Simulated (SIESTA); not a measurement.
A self-consistent single point of CdS (P3m1, 4 atoms in the cell) with SIESTA.

Method of the run: SIESTA with GGA PBEsol, numerical atomic orbitals DZP, PseudoDojo PBEsol standard norm-conserving potentials (rewritten from UPF to PSML).

The change in words: lattice scaled by 0.98; kgrid.MonkhorstPack: 6 6 3 → 10 10 5. Reference geometry:
```
CELL_PARAMETERS angstrom
      2.07621    -3.59610     0.00000
      2.07621     3.59610     0.00000
      0.00000     0.00000     6.74016
ATOMIC_POSITIONS crystal
  Cd 0.66667 0.33333 0.50742
  Cd 0.33333 0.66667 0.00000
  S  0.66667 0.33333 0.87700
  S  0.33333 0.66667 0.37700
```

Reference input (self-consistent single point, DFT, GGA PBEsol, numerical atomic orbitals DZP, PseudoDojo PBEsol standard norm-conserving potentials (rewritten from UPF to PSML)): XC.functional = GGA; XC.authors = PBEsol; potentials = PseudoDojo PBEsol standard; PAO.BasisSize = DZP; PAO.EnergyShift = 0.005 Ry; MeshCutoff = 300 Ry; kgrid.MonkhorstPack = 6 6 3; OccupationFunction = FD; ElectronicTemperature = 232.09 K; MaxSCFIterations = 150; SCF.Mixer.Method = Broyden; SCF.Mixer.Weight = 0.1. This run's input differs from it in these lines:

```diff
@@ -12,5 +12,5 @@
 %block LatticeVectors
-     2.076210000   -3.596101000    0.000000000
-     2.076210000    3.596101000    0.000000000
-     0.000000000    0.000000000    6.740160000
+     2.034686000   -3.524179000    0.000000000
+     2.034686000    3.524179000    0.000000000
+     0.000000000    0.000000000    6.605357000
 %endblock LatticeVectors
@@ -30,5 +30,5 @@
 %block kgrid.MonkhorstPack
-    6   0   0  0.0
-    0   6   0  0.0
-    0   0   3  0.0
+   10   0   0  0.0
+    0  10   0  0.0
+    0   0   5  0.0
 %endblock kgrid.MonkhorstPack
```

Output (repeated stretches shortened):

```
        iscf     Eharris(eV)        E_KS(eV)     FreeEng(eV)     dDmax    Ef(eV) dHmax(eV)
   scf:    1   -10115.166483   -10130.912018   -10130.912018  1.597941 -3.458698  9.854147
   scf:    2   -10134.711877   -10132.903197   -10132.903197  0.098405 -4.013851  7.349913
   scf:    3   -10136.274500   -10135.248724   -10135.248724  0.272235 -3.518581  0.487244
   scf:    4   -10135.251738   -10135.250346   -10135.250346  0.004149 -3.546986  0.394333
   scf:    5   -10135.255792   -10135.254024   -10135.254024  0.015273 -3.619708  0.251120
   [... 2 lines left out ...]
   scf:    8   -10135.255980   -10135.255793   -10135.255793  0.001455 -3.734110  0.084850
   scf:    9   -10135.256157   -10135.256002   -10135.256002  0.002602 -3.720021  0.028545
   scf:   10   -10135.256043   -10135.256029   -10135.256029  0.001375 -3.713219  0.001358
   scf:   11   -10135.256029   -10135.256029   -10135.256029  0.000062 -3.713596  0.000751
SCF Convergence by DM+H criterion
max |DM_out - DM_in|         :     0.0000617804
max |H_out - H_in|      (eV) :     0.0007509297
SCF cycle converged after 11 iterations

Using DM_out to compute the final energy and forces

siesta: E_KS(eV) =           -10135.2560

siesta: E_KS - E_eggbox =    -10135.2560

siesta: Atomic forces (eV/Ang):
     1    0.000000   -0.000018   -0.447770
     2    0.000000    0.000016    0.093926
     3   -0.000000    0.000006    0.274347
     4   -0.000000   -0.000004    0.068880
   Tot    0.000000    0.000001   -0.010617
   Max    0.447770
   Res    0.155277    sqrt( Sum f_i^2 / 3N )
   Max    0.447770    constrained

Stress tensor Voigt[x,y,z,yz,xz,xy] (kbar):      -21.95      -22.10      -35.58        0.00        0.00        0.00
(Free)E + p*V (eV/cell)   -10133.6868
   [... lines left out ...]
siesta: FreeEng =    -10135.256029
   [... lines left out ...]
siesta:    -0.013698   -0.000000    0.000000
siesta:     0.000000   -0.013792    0.000000
siesta:     0.000000    0.000000   -0.022208

siesta: Cell volume =         94.728715 Ang**3

siesta: Pressure (static):
siesta:                Solid            Molecule  Units
siesta:           0.00018042          0.00016927  Ry/Bohr**3
siesta:           0.01656566          0.01554197  eV/Ang**3
siesta:          26.54111403         24.90097403  kBar
```

The run converged in 11 iterations. Against the reference run the free energy goes up by 3.3 meV/atom, the pressure goes from -1.50 to 2.65 GPa, the largest force goes from 0.385 to 0.448 eV/Å and the gap on the mesh goes from 1.281 to 1.453 eV.

The starting cell has typed, rounded lattice constants, without a prior relaxation at this level. Its lattice was rescaled by up to half a per cent. One atom was moved a little off its site on purpose. For this run, on top of that: lattice scaled by 0.98. Values carry the incompleteness of an atom-centred basis.
